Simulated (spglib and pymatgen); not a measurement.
A powder of Ca2Ge is cubic.

Simulated powder pattern, Co Kα, λ = 1.79026 Å (kinematic, ideal powder, no thermal factors, no anomalous dispersion; the 18 strongest lines at most, above 1 %, up to 2θ = 90°):

| 2θ (°) | I/Imax (%) |
|---|---|
| 24.91 | 55 |
| 41.25 | 100 |
| 48.79 | 28 |
| 59.76 | 16 |
| 65.76 | 11 |
| 75.20 | 33 |
| 80.65 | 8.8 |
| 89.58 | 11 |

Problem. Index the lines and give the lattice centring and cell parameters.

Solution. With 1/d² = (h² + k² + l²)/a², the values of sin²θ stand in the ratios 3 : 8 : 11 : 16 : 19 : 24 : 27 : 32. Centring F, a = 7.187 Å, b = 7.187 Å, c = 7.187 Å, α = 90.00°, β = 90.00°, γ = 90.00°. Lines: 24.91° (111), 41.25° (220), 48.79° (311), 59.76° (400), 65.76° (331), 75.20° (422), 80.65° (511)+(333), 89.58° (440). The structure behind the pattern has space group Fm-3m (No. 225); the lines alone need not fix it.

Coordinates from mp-1009755 of the Materials Project (computed, not measured). By spglib and pymatgen, symprec 0.01 Å.
